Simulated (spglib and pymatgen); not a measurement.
Film: Ho3(CuSn)4, Immm (No. 71), a = 4.4217 Å, b = 6.9105 Å, c = 14.5855 Å, α = β = γ = 90.00°.

Substrate: InP, F-43m (No. 216), a = b = c = 5.9039 Å, α = β = γ = 90.00°; face (110).

### Question
Find a small coincidence cell for low-index faces of Ho3(CuSn)4 on InP (110), and its misfit.

### Answer
One answer among several that fit: lattice matching after Zur and McGill, cells up to 250 Å², about 3 % in length and 1 % in angle, strain as put on the film; geometry alone, chemistry at the interface ignored.

```csv
film face,film meshes,substrate meshes,area (Å²),side 1 (Å),side 2 (Å),angle (°),strain 1 (%),strain 2 (%)
(100),none,–,–,–,–,–,–,–
(010),none,–,–,–,–,–,–,–
(001),none,–,–,–,–,–,–,–
(110),4,10,246.5,8.35,29.52,90.0,+1.8,+1.2
```

InP: The structure is the DFT-relaxed one (GGA, GGA+U or r2SCAN) of Materials Project entry mp-20351.

Coordinates from mp-1101850 of the Materials Project (computed, not measured). Analysis: spglib and pymatgen, 0.01 Å.
